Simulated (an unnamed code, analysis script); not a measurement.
# Fe2B: energy against the total moment, part 2 of 2

Aim: the energy of Fe2B as its total moment is fixed at a series of values, and its answer to a field.

unnamed code; PBE, PAW set soft_1.

So far. Step 8 (Total moment fixed at 5.468 μB): The energy is -707 meV from the state without spin, and the largest site carries 1.43 μB, while atom no. 5 (B) stands against the total with -0.11 μB.

The database entry behind the starting cell differs from later determinations by our own check (0.1 to 0.3 % short, probably kX units), so it need not match the best structure at ambient conditions.

## Step 9: Total moment fixed at 9.843 μB

Level of this step: unnamed-code DFT, collinear, total moment fixed by two Fermi levels; PBE, PAW set soft_1; PAW set soft_1 (unnamed code).

File input.yaml:

```yaml
crystal:
  lattice:
    - [-2.5495, 2.5495, 2.12]
    - [2.5495, -2.5495, 2.12]
    - [2.5495, 2.5495, -2.12]
  atoms:
    - { symbol: Fe, position: [0.167, 0.667, 0.834], spin: 2.4606 }
    - { symbol: Fe, position: [0.333, 0.167, 0.5], spin: 2.4608 }
    - { symbol: Fe, position: [0.833, 0.333, 0.166], spin: 2.4608 }
    - { symbol: Fe, position: [0.667, 0.833, 0.5], spin: 2.4608 }
    - { symbol: B, position: [0.75, 0.75, 0.0] }
    - { symbol: B, position: [0.25, 0.25, 0.0] }
magnetization:
  spin_polarized: true
  initial_magnetization: 9.843
  spin_locking: { lock_magnetization: hard }
kpoints:
  mp_grid: { grid: [12, 12, 12] }
hamiltonian:
  xc: pbe
  pseudopotentials: { kind: paw, paw: { folder: soft_1 } }
scf:
  occupations: { method: fermi_dirac, width: 0.05 }
  max_iter: 120
  convergence: { dr2_threshold: 1.0e-08 }
  lower_state_search: "off"
basis:
  ecutwfc: 420.0
```

On the command line:

```console
dft run input.yaml --threads 1 --pin off --max-ram 2560MiB --backend cpu --events-out ev --progress --plain --runs-dir out
```

Numbers of over 12 decimals in the logs are rounded to 6 here.

The log of the run:

```text
[...]
Crystal: 6 atoms, lattice volume = 55.120 Å³
Basis set: ecut = 420 eV, 1039 PW (Γ)
Bands: 48, of which v1, the nominal top of the filled ones, is band 35 counted from 1 (34 counted from 0)
Symmetry: 4 space group operations
[...]
k-points: 280 of 1728 (time reversal used)
[...]
Starting moments: Σ|m| = 9.843 μB on 4 of 6 sites
[...]
Per-site moments (μB) at R_I (Å): [(2.430763, 0.897299), (2.430768, 0.897299), (2.430769, 0.897299), (2.430768, 0.897299), (-0.083518, 0.874500), (-0.083518, 0.874500)]
Free energy (F): -18235.185460 eV
[...]
Internal energy: -18235.158346 eV  (E = F + TS)
E sigma→0 (E₀):  -18235.171903 eV
Entropy (-TS):   -0.027114 eV (-4.519 meV/atom)
Fermi energy:    18.566089 (↑ 19.097090, ↓ 18.035088) eV
[...]
[key lines of the parts left out:]
SCF converged after 13 iterations
Magnetization: 9.8430 μB (39.9215 up, 30.0785 down)
```

It took 5.9 min on 1 thread of Arm Neoverse N1, shared host; peak memory 1.1 GiB.

The energy is -430 meV from the state without spin, and the largest site carries 2.43 μB.

5 more runs differ from these in the same keys alone and are tabled below.

## Step 10: No field, tight threshold

A field gives a second route to the same curve. A thousand tesla shift each spin by 58 meV, and the threshold is tightened so that small induced moments are resolved.

File input.yaml:

```yaml
crystal:
  lattice:
    - [-2.5495, 2.5495, 2.12]
    - [2.5495, -2.5495, 2.12]
    - [2.5495, 2.5495, -2.12]
  atoms:
    - { symbol: Fe, position: [0.167, 0.667, 0.834], spin: 1.94 }
    - { symbol: Fe, position: [0.333, 0.167, 0.5], spin: 1.94 }
    - { symbol: Fe, position: [0.833, 0.333, 0.166], spin: 1.94 }
    - { symbol: Fe, position: [0.667, 0.833, 0.5], spin: 1.94 }
    - { symbol: B, position: [0.75, 0.75, 0.0] }
    - { symbol: B, position: [0.25, 0.25, 0.0] }
magnetization:
  spin_polarized: true
kpoints:
  mp_grid: { grid: [12, 12, 12] }
hamiltonian:
  xc: pbe
  pseudopotentials: { kind: paw, paw: { folder: soft_1 } }
scf:
  occupations: { method: fermi_dirac, width: 0.05 }
  max_iter: 120
  convergence: { dr2_threshold: 1.0e-10 }
  lower_state_search: "off"
basis:
  ecutwfc: 420.0
```

The log of the run:

```text
[...]
Crystal: 6 atoms, lattice volume = 55.120 Å³
Basis set: ecut = 420 eV, 1039 PW (Γ)
Bands: 47, of which v1, the nominal top of the filled ones, is band 35 counted from 1 (34 counted from 0)
Symmetry: 16 space group operations
[...]
k-points: 163 of 1728
[...]
Starting moments: Σ|m| = 7.76 μB on 4 of 6 sites
[...]
Per-site moments (μB) at R_I (Å): [(1.941587, 0.897299), (1.941587, 0.897299), (1.941587, 0.897299), (1.941587, 0.897299), (-0.123276, 0.874500), (-0.123276, 0.874500)]
Free energy (F): -18235.656488 eV
[...]
Internal energy: -18235.620313 eV  (E = F + TS)
E sigma→0 (E₀):  -18235.638401 eV
Entropy (-TS):   -0.036175 eV (-6.029 meV/atom)
Fermi energy:    18.249409 eV
[...]
[key lines of the parts left out:]
SCF converged after 16 iterations
Magnetization: 7.5714 μB (38.7857 up, 31.2143 down)
```

Elapsed: 2.1 min, on 1 thread; peak memory 0.71 GiB.

The net moment is 7.57 μB a cell.

## Step 11: Field of 1500 T

input.yaml: that of step 10 with these lines changed.

```diff
@@ -14,2 +14,3 @@
   spin_polarized: true
+  magnetic_field: 1500.0
 kpoints:
```

The log of the run:

```text
[...]
Crystal: 6 atoms, lattice volume = 55.120 Å³
Basis set: ecut = 420 eV, 1039 PW (Γ)
Bands: 47, of which v1, the nominal top of the filled ones, is band 35 counted from 1 (34 counted from 0)
Symmetry: 16 space group operations
[...]
k-points: 163 of 1728
[...]
Starting moments: Σ|m| = 7.76 μB on 4 of 6 sites
[...]
Per-site moments (μB) at R_I (Å): [(2.079123, 0.897299), (2.079123, 0.897299), (2.079123, 0.897299), (2.079123, 0.897299), (-0.119700, 0.874500), (-0.119700, 0.874500)]
Free energy (F): -18236.341038 eV
[...]
Internal energy: -18236.307754 eV  (E = F + TS)
E sigma→0 (E₀):  -18236.324396 eV
Entropy (-TS):   -0.033284 eV (-5.547 meV/atom)
Fermi energy:    18.288834 eV
[...]
[key lines of the parts left out:]
SCF converged after 16 iterations
Magnetization: 8.1715 μB (39.0857 up, 30.9143 down)
```

The job ended after 1.9 min (1 thread; peak memory 0.71 GiB).

The net moment is 8.17 μB a cell.

The other 2 runs of this kind were made alike; their results stand in the table below.

## Step 12: Another try

A test of how the program answers to a changed input.

File input.yaml:

```yaml
crystal:
  lattice:
    - [-2.5495, 2.5495, 2.12]
    - [2.5495, -2.5495, 2.12]
    - [2.5495, 2.5495, -2.12]
  atoms:
    - { symbol: Fe, position: [0.167, 0.667, 0.834], spin: 1.367 }
    - { symbol: Fe, position: [0.333, 0.167, 0.5], spin: 1.367 }
    - { symbol: Fe, position: [0.833, 0.333, 0.166], spin: 1.367 }
    - { symbol: Fe, position: [0.667, 0.833, 0.5], spin: 1.367 }
    - { symbol: B, position: [0.75, 0.75, 0.0] }
    - { symbol: B, position: [0.25, 0.25, 0.0] }
magnetization:
  spin_polarized: true
  initial_magnetization: 5.468
  spin_locking: { lock_magnetization: hard }
kpoints:
  mp_grid: { grid: [12, 12, 12] }
hamiltonian:
  xc: pbe
  pseudopotentials: { kind: paw, paw: { folder: soft_1 } }
scf:
  occupations: { method: fermi_dirac, width: 0.05 }
  max_iter: 120
  convergence: { dr2_threshold: 1.0e-08 }
  lower_state_search: "off"
basis:
  ecutwfc: 420.0
accuracy: "yes please"
```

On the command line:

```console
dft run input.yaml --threads 2 --pin off --max-ram 5120MiB --backend cpu --events-out ev --progress --plain --runs-dir out
```

The log of the run:

```text
Error: YAML parse error: error: line 29 column 1: unknown variant `yes please`, expected one of low, medium, high
  --> <input>:29:1
   |
27 | basis:
28 |   ecutwfc: 420.0
29 | accuracy: "yes please"
   | ^ unknown variant `yes please`, expected one of low, medium, high
```

It took 0.03 s on 2 threads; peak memory 0.022 GiB.

The run ended with an error.

The program's message: “Error: YAML parse error: error: line 29 column 1: unknown variant `yes please`, expected one of low, medium, high”

The change that led to it: accuracy = "yes please".

## Step 13: E(M) and M(B)

Table of energy less the state without spin by total moment:

| total moment (μB/cell) | energy less the state without spin (meV/cell) |
| --- | --- |
| 0.00 | 0 |
| 1.09 | -44.8 |
| 2.19 | -163 |
| 3.28 | -331 |
| 4.38 | -522 |
| 5.47 | -707 |
| 6.56 | -848 |
| 7.66 | -901 |
| 8.75 | -800 |
| 9.84 | -430 |

The field that holds a moment is half the difference of the two Fermi levels over μB.

Table of field that holds the moment by total moment:

| total moment (μB/cell) | field that holds the moment (T) |
| --- | --- |
| 1.09 | -1347 |
| 2.19 | -2322 |
| 3.28 | -2918 |
| 4.38 | -3042 |
| 5.47 | -2674 |
| 6.56 | -1688 |
| 7.66 | 185 |
| 8.75 | 3113 |
| 9.84 | 9174 |

Site moments:

| total (μB) | Fe no. 1 (μB) | Fe no. 2 (μB) | Fe no. 3 (μB) | Fe no. 4 (μB) | B no. 5 (μB) | B no. 6 (μB) |
| --- | --- | --- | --- | --- | --- | --- |
| 1.094 | 0.2903 | 0.2903 | 0.2903 | 0.2903 | -0.0245 | -0.0245 |
| 2.187 | 0.5776 | 0.5779 | 0.5778 | 0.5779 | -0.0464 | -0.0464 |
| 3.281 | 0.8634 | 0.8634 | 0.8634 | 0.8634 | -0.0677 | -0.0677 |
| 4.375 | 1.147 | 1.147 | 1.147 | 1.147 | -0.0881 | -0.0881 |
| 5.468 | 1.426 | 1.426 | 1.426 | 1.426 | -0.1061 | -0.1061 |
| 6.562 | 1.7 | 1.7 | 1.7 | 1.7 | -0.1197 | -0.1197 |
| 7.655 | 1.961 | 1.961 | 1.961 | 1.961 | -0.1231 | -0.1231 |
| 8.749 | 2.207 | 2.207 | 2.207 | 2.207 | -0.1121 | -0.1121 |
| 9.843 | 2.431 | 2.431 | 2.431 | 2.431 | -0.0835 | -0.0835 |

The total moment by field:

| field (T) | total moment (μB/cell) |
| --- | --- |
| 0 | 7.57 |
| 300 | 7.71 |
| 600 | 7.83 |
| 1500 | 8.17 |

A Landau fit E = a2 M² + a4 M⁴ + a6 M⁶ (meV, μB) and the Stoner form E ≈ M² (1/2N − I/4), with the slope taken at the first fixed moment:

Numbers from this step:

| Property | Result |
| --- | --- |
| density of states at the Fermi level, no spin | 13.16 states/eV/cell, both spins, broadened by the smearing |
| Landau coefficients a2, a4, a6 | -32.79, 0.3025, -1.09e-4 meV/μB², meV/μB^4, meV/μB^6 |
| r.m.s. miss of the Landau fit | 9.001 meV |
| Stoner parameter I | 0.2945 eV, of the cell |
| I·N/2 | 1.938 I N / 2 from the slope at the first moment; over 1: unstable to a moment |

## Step 14: Results

```json
{"state of the free run": "ferromagnetic", "net moment of the free run": "7.57 μB", "energy of the free run from the state without spin": "-901 meV a cell", "lowest of the fixed moments tried": "M = 7.655 μB, -901 meV", "dM/dB between 0 and 300 T": "0.446 μB a cell per 1000 T"}
```

What this shows: At this level the system is magnetic: the free run keeps 1.94 μB on the largest site. No other order was typed. Among the fixed moments, E(M) falls 901 meV below the state without spin and is lowest near 7.655 μB on this grid. I·N/2 = 1.9 is over 1, so the state without spin is unstable to a uniform moment. The field acts on spins alone. The 13 fixed-moment and field runs took 45 min of wall time, added up. Energies are free energies at a smearing of 0.05 eV, and with partly filled levels differences shift, at times strongly, as the smearing goes to zero. In doubt: the program's search for lower states was switched off, so a lower magnetic state than those reached may exist.

[Logs and program files are shortened in this print: banners, set-up blocks, solver, clock and traceback lines can be left out without a mark of their own.]

[Logs are printed without paths, hosts, clocks, repeated set-up lines and the standing remarks that a program may print on its own settings, such as how far it seeks lower states.]

[Hosts, paths, dates, database ids (printed as entryN), source tags and the programs' standing remarks are cut or masked in the printed files.]
